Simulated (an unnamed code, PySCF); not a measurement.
Constitutional and geometric isomers with formula C3H8O. All species are isolated molecules in the gas phase. One relaxed conformer stands for each flexible species; it need not be the lowest. Strings in code marks are SMILES.

Quantity: electronic energy of isomers of C3H8O relative to `CC(C)O` (C–C–O–H torsion 178°), in kcal/mol.

Level 1: B3LYP-D3(BJ)/def2-TZVP (PySCF)
Level 2: BLYP/cc-pVTZ // B3LYP-D3(BJ)/def2-TZVP (unnamed code)
Level 3: PBE-D3(BJ)/def2-TZVP // B3LYP-D3(BJ)/def2-TZVP (PySCF)
Level 4: BP86/6-31G* // B3LYP-D3(BJ)/def2-TZVP (PySCF)

| species | level 2 | level 3 | level 4 |
|---|---|---|---|
| `CCCO` (C–C–C–O torsion -178°, C–C–O–H torsion -59°) | 3.22 | 3.51 | 3.17 |
| `CCOC` (C–C–O–C torsion 73°) | 10.7 | 12.4 | 7.11 |

### Question
What does level 1 give for each?

### Answer

- `CCCO` (C–C–C–O torsion -178°, C–C–O–H torsion -59°): 3.50
- `CCOC` (C–C–O–C torsion 73°): 11.7
